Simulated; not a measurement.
## Converging the exciton binding of SnH5CN2Cl3 (Amm2) with the mesh

Is the exciton binding of SnH5CN2Cl3 (Amm2) converged in k points?

Method: Bethe-Salpeter equation with static RPA screening on PBE, plane waves, PAW; PAW set soft_1.

This is a report of a sequence of runs, with most program output left out.

**1. The starting structure**

Symmetry: Amm2, No. 38, orthorhombic system. The conventional cell has a = 6.040 Å, b = 7.718 Å, c = 8.308 Å, α = 90.00°, β = 90.00°, γ = 90.00°. Nearest to Sn lie 6 Cl at 2.74 to 3.03 Å. H has 1 N at 1.02 Å nearest. H has 1 N at 1.01 Å nearest. H has 1 C at 1.09 Å nearest. C has 1 H at 1.09 Å and 2 N at 1.31 Å nearest. Nearest to N lie 2 H at 1.01 to 1.02 Å and 1 C at 1.31 Å. Farther neighbours and most contacts between anions are not listed.

The cell and positions are those that the Materials Project relaxed with its own functionals (PBE, PBE+U or r2SCAN), kept fixed.

The rigid shift of the empty bands comes from a G0W0 run on this crystal that is not shown here.

**2. 2×2×2 mesh, bands v10 to c8, scissors 1.068 eV, screening to 150 eV, broadening 0.15 eV**

Optical absorption needs the electron-hole interaction, solved here in a basis of vertical transitions on the mesh. The screening is rebuilt for this mesh, statically, with 314 empty bands and 150 eV, which need not match the G0W0 run that gave the shift.

File input.yaml:

```yaml
crystal:
  lattice:
    - [6.040487, 0.0, 0.0]
    - [0.0, 3.859191, 4.153885]
    - [0.0, -3.859191, 4.153885]
  atoms:
    - { symbol: Sn, position: [0.5, 0.372251, 0.372251] }
    - { symbol: H, position: [0.205496, 0.725508, 0.725508] }
    - { symbol: H, position: [0.794504, 0.725508, 0.725508] }
    - { symbol: H, position: [0.329683, 0.916176, 0.916176] }
    - { symbol: H, position: [0.670317, 0.916176, 0.916176] }
    - { symbol: H, position: [0.0, 0.053322, 0.053322] }
    - { symbol: C, position: [0.0, 0.921717, 0.921717] }
    - { symbol: "N", position: [0.191086, 0.847581, 0.847581] }
    - { symbol: "N", position: [0.808914, 0.847581, 0.847581] }
    - { symbol: Cl, position: [0.5, 0.855812, 0.351215] }
    - { symbol: Cl, position: [0.5, 0.351215, 0.855812] }
    - { symbol: Cl, position: [0.0, 0.393951, 0.393951] }
kpoints:
  mp_grid: { grid: [2, 2, 2] }
hamiltonian:
  xc: pbe
  pseudopotentials: { kind: paw, paw: { folder: soft_1 } }
scf:
  occupations: { method: fixed }
gw:
  n_empty_bands: 314
  ecut_chi: 150
  qp_bands: [v1, c1]
  qp_kpoints: []
  bse:
    transition_bands: [v10, c8]
    qp_source: scissors
    spin: singlet
    broadening: 0.15
    e_max: 8
    de: 0.05
    n_excitons: 12
    scissors: 1.068
```

Run with:

```bash
$ dft run input.yaml --threads 2 --pin off --max-ram 92160MiB --backend cuda --events-out ev --progress --plain --runs-dir out --devices 1 --max-vram 13GiB
```

Wall time 12 s (1 × NVIDIA H100 80GB HBM3 (shared by 6 runs) with 2 threads of AMD EPYC 7R13 (Zen 3), shared host); peak memory 1.4 GiB; 14 s of CPU time.

This step gave:

- RPA ε∞ on this mesh (eigenvalues): 8.562, 9.945, 10.15
- lowest singlet exciton: 1.904 eV
- binding of the lowest state below the direct gap: 0.4178 eV
- first strong exciton (over a fiftieth of the strongest listed): 1.904 eV
- direct gap of the transition levels: 2.321 eV
- transitions in the window: 640

The binding is 1.1 times the screened Coulomb term of one mesh cell (0.37 eV), so it is not shown settled.

The lowest singlet stands at 1.904 eV, 0.418 eV under the least direct gap on its mesh.

The ε₂ has structure finer than the step of the table below, so its rows give means over 0.5 eV, whole bins alone (the curve runs from 0 to 8 eV). Peaks (eV: height): BSE xx 1.90: 35.2, 3.15: 14.1, 4.25: 6.74; BSE yy 2.25: 37.7, 4.40: 6.80; BSE zz 2.15: 43.7, 3.15: 10.2, 4.50: 7.56; no interaction, no local fields xx 2.30: 21.8, 3.65: 18.4, 4.90: 15.1; no interaction, no local fields yy 2.70: 20.2, 3.50: 12.3, 3.95: 10.4, 4.95: 11.3.

Lorentzian half-width 0.15 eV; transition window only. Limits: finite bands, cutoff and mesh; no spin-orbit coupling; coarse k mesh; exciton not shown settled in the k mesh. ε₂ against photon energy; means over each step:

| photon energy (eV) | BSE xx | BSE yy | BSE zz | no interaction, no local fields xx | no interaction, no local fields yy | no interaction, no local fields zz |
| --- | --- | --- | --- | --- | --- | --- |
| 0.5 | 0.299 | 0.192 | 0.247 | 0.115 | 0.0758 | 0.0961 |
| 1.0 | 0.984 | 0.534 | 0.706 | 0.304 | 0.182 | 0.234 |
| 1.5 | 5.87 | 1.70 | 2.45 | 0.850 | 0.395 | 0.524 |
| 2.0 | 20.8 | 15.4 | 22.9 | 5.95 | 1.12 | 1.63 |
| 2.5 | 3.26 | 14.1 | 11.8 | 11.4 | 9.21 | 13.6 |
| 3.0 | 7.95 | 5.13 | 6.44 | 2.31 | 7.96 | 7.14 |
| 3.5 | 3.86 | 5.18 | 5.94 | 10.2 | 8.71 | 11.0 |
| 4.0 | 4.06 | 2.84 | 2.52 | 4.74 | 7.21 | 8.48 |
| 4.5 | 2.84 | 5.71 | 5.20 | 3.96 | 3.32 | 3.38 |
| 5.0 | 1.63 | 1.93 | 2.20 | 9.64 | 8.22 | 8.42 |
| 5.5 | 3.03 | 1.29 | 1.77 | 4.63 | 5.71 | 5.55 |
| 6.0 | 1.55 | 0.782 | 1.05 | 2.86 | 5.25 | 6.13 |
| 6.5 | 0.755 | 1.14 | 1.12 | 2.65 | 1.15 | 1.54 |
| 7.0 | 0.848 | 1.59 | 1.08 | 1.71 | 0.837 | 1.18 |
| 7.5 | 0.600 | 0.922 | 2.53 | 1.33 | 1.51 | 1.10 |

**3. 2×4×4 mesh, bands v10 to c8, scissors 1.068 eV, screening to 150 eV, broadening 0.15 eV**

Edit input.yaml of step 2 so:

```diff
@@ -19,3 +19,3 @@
 kpoints:
-  mp_grid: { grid: [2, 2, 2] }
+  mp_grid: { grid: [2, 4, 4] }
 hamiltonian:
@@ -33,3 +33,3 @@
     qp_source: scissors
-    spin: singlet
+    spin: both
     broadening: 0.15
```

Elapsed: 35 s, on 1 × NVIDIA H100 80GB HBM3 (shared by 6 runs) with 2 threads; peak memory 2 GiB; 54 s of CPU time.

This step gave:

- RPA ε∞ on this mesh (eigenvalues): 4.949, 5.535, 7.390
- lowest singlet exciton: 1.983 eV
- binding of the lowest state below the direct gap: 0.3830 eV
- first strong exciton (over a fiftieth of the strongest listed): 1.983 eV
- direct gap of the transition levels: 2.366 eV
- transitions in the window: 2560
- lowest triplet exciton: 1.860 eV
- triplet binding: 0.5057 eV

The binding is 1.00 times the screened Coulomb term of one mesh cell (0.38 eV), so it is not shown settled.

The lowest singlet stands at 1.983 eV, 0.383 eV under the least direct gap on its mesh; the first exciton run gave 1.904 eV and 0.418 eV.

**4. 4×4×4 mesh, bands v10 to c8, scissors 1.068 eV, screening to 150 eV, broadening 0.15 eV**

The wider an exciton spreads, the denser the mesh its binding needs; here is another one.

Edit input.yaml of step 3 so:

```diff
@@ -19,3 +19,3 @@
 kpoints:
-  mp_grid: { grid: [2, 4, 4] }
+  mp_grid: { grid: [4, 4, 4] }
 hamiltonian:
@@ -33,3 +33,3 @@
     qp_source: scissors
-    spin: both
+    spin: singlet
     broadening: 0.15
```

Run time: 55 s. Hardware: 1 × NVIDIA H100 80GB HBM3 (shared by 6 runs) with 2 threads; peak memory 2.8 GiB.

This step gave:

| Property | Result |
| --- | --- |
| RPA ε∞ on this mesh (eigenvalues) | 4.705, 5.013, 5.236 |
| lowest singlet exciton | 2.044 eV |
| binding of the lowest state below the direct gap | 0.3303 eV |
| first strong exciton (over a fiftieth of the strongest listed) | 2.044 eV |
| direct gap of the transition levels | 2.375 eV |
| transitions in the window | 5120 |

The binding is 0.93 times the screened Coulomb term of one mesh cell (0.35 eV), so it is not shown settled.

The lowest singlet stands at 2.044 eV, 0.330 eV under the least direct gap on its mesh; the first exciton run gave 1.904 eV and 0.418 eV.

The ε₂ has structure finer than the step of the table below, so its rows give means over 0.25 eV, whole bins alone (the curve runs from 0 to 8 eV). Peaks (eV: height): BSE xx 2.050: 5.87, 2.800: 11.2, 3.650: 5.25, 5.000: 5.18; BSE yy 2.450: 7.42, 2.900: 8.73, 3.700: 5.92; BSE zz 2.350: 8.43, 2.850: 9.50, 3.700: 6.21; no interaction, no local fields xx 3.250: 5.82, 4.100: 5.66, 4.500: 5.24, 6.150: 5.39; no interaction, no local fields yy 2.800: 2.77, 3.550: 5.22, 4.150: 6.69, 5.850: 3.29.

Lorentzian half-width 0.15 eV; transition window only. Limits: finite bands, cutoff and mesh; no spin-orbit coupling; exciton not shown settled in the k mesh. Table of ε₂ by photon energy; means over each step:

| photon energy (eV) | BSE xx | BSE yy | BSE zz | no interaction, no local fields xx | no interaction, no local fields yy | no interaction, no local fields zz |
| --- | --- | --- | --- | --- | --- | --- |
| 0.25 | 0.0319 | 0.0247 | 0.0293 | 0.0136 | 0.0112 | 0.0133 |
| 0.50 | 0.0681 | 0.0518 | 0.0616 | 0.0283 | 0.0230 | 0.0275 |
| 0.75 | 0.115 | 0.0846 | 0.101 | 0.0455 | 0.0364 | 0.0436 |
| 1.00 | 0.183 | 0.128 | 0.155 | 0.0673 | 0.0523 | 0.0630 |
| 1.25 | 0.303 | 0.193 | 0.236 | 0.0980 | 0.0727 | 0.0883 |
| 1.50 | 0.571 | 0.300 | 0.378 | 0.147 | 0.100 | 0.124 |
| 1.75 | 1.52 | 0.516 | 0.684 | 0.244 | 0.142 | 0.179 |
| 2.00 | 4.70 | 1.11 | 1.64 | 0.526 | 0.214 | 0.281 |
| 2.25 | 3.03 | 3.75 | 5.75 | 1.77 | 0.370 | 0.527 |
| 2.50 | 3.10 | 6.11 | 5.84 | 1.88 | 0.905 | 1.53 |
| 2.75 | 8.80 | 5.56 | 6.95 | 1.01 | 2.37 | 2.85 |
| 3.00 | 5.33 | 7.19 | 7.01 | 1.93 | 1.93 | 2.42 |
| 3.25 | 3.51 | 5.12 | 5.81 | 4.89 | 3.70 | 4.55 |
| 3.50 | 4.46 | 3.88 | 4.09 | 3.03 | 4.79 | 5.07 |
| 3.75 | 4.29 | 5.09 | 5.46 | 3.31 | 3.48 | 3.92 |
| 4.00 | 2.76 | 2.61 | 2.78 | 4.48 | 4.68 | 5.17 |
| 4.25 | 2.87 | 2.19 | 2.20 | 4.06 | 5.43 | 5.86 |
| 4.50 | 2.58 | 2.34 | 1.89 | 4.63 | 4.76 | 5.10 |
| 4.75 | 2.88 | 2.35 | 2.06 | 3.15 | 3.04 | 3.29 |
| 5.00 | 4.56 | 2.19 | 2.10 | 3.16 | 2.45 | 2.56 |
| 5.25 | 2.66 | 2.04 | 2.56 | 2.95 | 2.16 | 2.12 |
| 5.50 | 1.85 | 1.47 | 2.31 | 2.56 | 2.31 | 2.16 |
| 5.75 | 1.80 | 1.37 | 1.51 | 2.95 | 2.97 | 2.96 |
| 6.00 | 1.42 | 1.84 | 1.54 | 4.34 | 2.70 | 3.25 |
| 6.25 | 0.981 | 1.85 | 1.67 | 5.07 | 1.73 | 2.07 |
| 6.50 | 0.650 | 1.83 | 1.62 | 4.02 | 1.67 | 2.11 |
| 6.75 | 0.493 | 1.96 | 1.68 | 3.03 | 1.97 | 2.17 |
| 7.00 | 0.518 | 1.33 | 1.71 | 2.35 | 1.85 | 1.69 |
| 7.25 | 0.598 | 1.25 | 1.95 | 1.77 | 1.99 | 1.75 |
| 7.50 | 0.566 | 1.09 | 1.96 | 1.29 | 1.87 | 1.88 |
| 7.75 | 0.844 | 0.909 | 1.49 | 0.956 | 1.69 | 1.53 |

**5. The runs together**

Times are wall times on 1 × NVIDIA H100 80GB HBM3 (shared by 6 runs) with 2 threads of AMD EPYC 7R13 (Zen 3), shared host, good to a factor of about two.

| mesh | window | start | shift (eV) | cutoff (eV) | matrix size | direct gap (eV) | lowest singlet (eV) | binding (eV) | mesh cell's term (eV) | time |
| --- | --- | --- | --- | --- | --- | --- | --- | --- | --- | --- |
| 2×2×2 | v10–c8 | PBE | 1.068 | 150 | 640 | 2.321 | 1.904 | 0.418 | 0.372 | 12 s |
| 2×4×4 | v10–c8 | PBE | 1.068 | 150 | 2560 | 2.366 | 1.983 | 0.383 | 0.384 | 35 s |
| 4×4×4 | v10–c8 | PBE | 1.068 | 150 | 5120 | 2.375 | 2.044 | 0.330 | 0.355 | 55 s |

**6. Outcome**

```yaml
2x2x2: lowest singlet 1.904 eV, binding 0.418 eV
2x4x4: lowest singlet 1.983 eV, binding 0.383 eV
4x4x4: lowest singlet 2.044 eV, binding 0.330 eV
```

**Reading.** From 2×2×2 to 4×4×4 the binding goes from 0.418 eV to 0.330 eV, for 4.7 times the time. The last step moves it by −0.053 eV, so it is not yet converged. The direct gap itself changes between meshes, which hold other points or give another density: in the last step the exciton moved by +0.062 eV and the sampled gap by +0.009 eV. One cell of this mesh carries a screened Coulomb term of about 0.35 eV (Madelung constant of a cube times e² over ε∞ and the supercell's size, a rough estimate for this lattice), and the binding is 0.93 times that, so much of it may be the mesh's own, and it is not shown settled. The window of bands is narrow; wider windows bind more. These are zero-momentum states under the direct gap; where the gap is indirect they can lie above it. The many-body steps are scalar-relativistic: spin-orbit coupling is not in them.

[Paths, hosts, dates, memory and timing lines, banners, echoed tables and standing remarks are left out of the program output.]

[Logs are printed without paths, hosts, clocks, repeated set-up lines and the standing remarks that a program may print on its own settings, such as how far it seeks lower states.]

[Runs of the session that timed out or met a known fault of the program may be left out.]

[Cells called generated may have been cut or substituted from an entry of the Crystallography Open Database or the Materials Project.]

[Hosts, paths, dates, database ids (printed as entryN), source tags and the programs' standing remarks are cut or masked in the printed files.]
